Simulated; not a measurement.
Input:

Input for the program:
```yaml
crystal:
  periodic: [false, false, false]
  atoms:
    - {symbol: F, position_ang: [2.00227557, 0.56297904, 0.20717818]}
    - {symbol: C, position_ang: [0.70143889, 0.27761362, 0.08660147]}
    - {symbol: C, position_ang: [-0.31966721, 1.10845333, 0.17595132]}
    - {symbol: C, position_ang: [-1.57362914, 0.31491680, -0.03071543]}
    - {symbol: O, position_ang: [-1.14134180, -1.04171331, -0.24382719]}
    - {symbol: C, position_ang: [0.27699489, -1.12998021, -0.18202879]}
    - {symbol: H, position_ang: [-0.28214297, 2.16986009, 0.36313685]}
    - {symbol: H, position_ang: [-2.14569109, 0.64937507, -0.90382023]}
    - {symbol: H, position_ang: [-2.24052591, 0.34543763, 0.83862131]}
    - {symbol: H, position_ang: [0.68141310, -1.50960756, -1.12846102]}
    - {symbol: H, position_ang: [0.58637662, -1.81419128, 0.61768561]}
basis:
  gaussian:
    orbitals: aug-cc-pVDZ
magnetization: {spin_polarized: false}
correlation: {method: ccsd_t, electrons: outside_noble_gas}
output: {forces: true}
```

Question: What final total energy does it print?

Answer: -329.69645 Eh (CCSD(T)/aug-cc-pVDZ). The basis has 183 functions. The run takes very roughly 20 core-minutes.
